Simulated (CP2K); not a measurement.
CP2K run on a (111) slab of Pb (cut from a parent of space group no. 225; 4 atoms in the cell): self-consistent single point.

Method of the run: CP2K 2026.2 with PBE, GPW, DZVP-MOLOPT-PBE-GTH basis, GTH-PBE potentials (POTENTIAL_UZH).

The change in words: vacuum of 20 angstrom (first run: 14 Å); SURFACE_DIPOLE_CORRECTION: default → T. Reference geometry:
```xyz
4
Lattice="3.4897 0.0000 0.0000 1.7448 3.0221 0.0000 0.0000 0.0000 22.5479" Properties=species:S:1:pos:R:3 pbc="T T T"
Pb     3.4897     2.0148     7.0000
Pb     0.0000     0.0000     9.8493
Pb     1.7448     1.0074    12.6986
Pb     3.4897     2.0148    15.5479
```

Reference input (self-consistent single point, DFT PBE, GPW, DZVP-MOLOPT-PBE-GTH basis, GTH-PBE potentials (POTENTIAL_UZH)): CUTOFF = 400 Ry; REL_CUTOFF = 40 Ry; SMEAR/METHOD = GAUSSIAN; SIGMA = 0.1 eV; KPOINTS/SCHEME = MONKHORST-PACK 5 5 1; XC_FUNCTIONAL = PBE; Pb/BASIS_SET = DZVP-MOLOPT-PBE-GTH-q4; Pb/POTENTIAL = GTH-PBE-q4; METHOD = GPW; EPS_DEFAULT = 1e-10; NGRIDS = 5; SCF_GUESS = ATOMIC. This run's input differs from it in these lines:

```diff
@@ -11,2 +11,4 @@
     POTENTIAL_FILE_NAME POTENTIAL_UZH
+    SURFACE_DIPOLE_CORRECTION T
+    SURF_DIP_DIR Z
     &QS
@@ -64,3 +66,3 @@
       B 1.74483900 3.02215000 0.00000000
-      C 0.00000000 0.00000000 22.54792200
+      C 0.00000000 0.00000000 28.54791700
       PERIODIC XYZ
@@ -69,6 +71,6 @@
       SCALED
-      Pb       0.66666700     0.66666700     0.31045000
-      Pb       0.00000000     0.00000000     0.43681600
-      Pb       0.33333300     0.33333300     0.56318400
-      Pb       0.66666700     0.66666700     0.68955000
+      Pb       0.66666700     0.66666700     0.35028800
+      Pb       0.00000000     0.00000000     0.45009600
+      Pb       0.33333300     0.33333300     0.54990400
+      Pb       0.66666700     0.66666700     0.64971200
     &END COORD
```

Output, abridged:

```
 SCF WAVEFUNCTION OPTIMIZATION

  Step     Update method      Time    Convergence         Total energy    Change
     1 NoMix/Diag. 0.20E+00      -     0.27231014       -14.3097516684 -1.43E+01
     2 Broy./Diag. 0.20E+00      -     0.02251384       -14.2194150515  9.03E-02
     3 Broy./Diag. 0.20E+00      -     0.04077736       -14.1775741284  4.18E-02
     4 Broy./Diag. 0.20E+00      -     0.00934557       -14.1751076137  2.47E-03
     5 Broy./Diag. 0.20E+00      -     0.03598956       -14.1191957150  5.59E-02
     6 Broy./Diag. 0.20E+00      -     0.02153861       -14.1155320573  3.66E-03
   [... 90 lines left out ...]
    97 Broy./Diag. 0.20E+00      -     0.00017792       -14.1225217961 -1.49E-07
    98 Broy./Diag. 0.20E+00      -     0.00016538       -14.1225218453 -4.92E-08
    99 Broy./Diag. 0.20E+00      -     0.00003536       -14.1225219722 -1.27E-07
   100 Broy./Diag. 0.20E+00      -     0.00012667       -14.1225222423 -2.70E-07
  Leaving inner SCF loop after reaching   100 steps.

  Total dipole moment perpendicular to
  the slab [electrons-Angstroem]:               0.0000743314

  Overlap energy of the core charge distribution:               0.00000000000906
  Self energy of the core charge distribution:                -28.51344984015145
   [... lines left out ...]
  Fermi energy:                                                -0.02117225536698
  Total energy:                                               -14.12252224229734
   [... lines left out ...]
 *  /   \                                                                      *
 * [ABORT]                                                                     *
 *  \___/     SCF run NOT converged. To continue the calculation regardless,   *
 *    |             please set the keyword IGNORE_CONVERGENCE_FAILURE.         *
 *  O/|                                                                        *
 * /| |                                                                        *
 * / \                                                            qs_scf.F:702 *
 *******************************************************************************

 ===== Routine Calling Stack =====

            4 scf_env_do_scf
            3 qs_energies
            2 qs_forces
            1 CP2K
Abort(1) on node 0 (rank 0 in comm 0): application called MPI_Abort(MPI_COMM_WORLD, 1) - process 0
```

The run ended unconverged after 100 iterations. 

The starting cell has typed, rounded lattice constants, without a prior relaxation at this level. The slab is cut from that crystal, and its faces are unrelaxed. Its lattice was rescaled by up to half a per cent. Values carry the incompleteness of an atom-centred basis.

Cost on one core of a shared machine: roughly 80 s.
